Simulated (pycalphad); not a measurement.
Computed with pycalphad from the COST 507 light-alloy database (1999), at 1 atm. No gas phase is included, though pure Al would boil below 2900 K. The data set is of 1999 and partly superseded. Amounts are mole fractions of atoms.

Q: Give the equilibrium state of W-10.63Al (wt.%) at 1250 K.

A: BCC_A2, fraction 0.510, with 1.8 Al wt.%; AL4W, fraction 0.490, with 37.0 Al wt.%.

Q: Give the equilibrium state of W-10.63Al (wt.%) at 2900 K.

A: LIQUID, fraction 0.723, with 18.1 Al wt.%; BCC_A2, fraction 0.277, with 0.75 Al wt.%.

Database names, with the compositions (at.%) that they take in these runs: AL4W: Al 80 W 20. BCC_A2 is bcc.
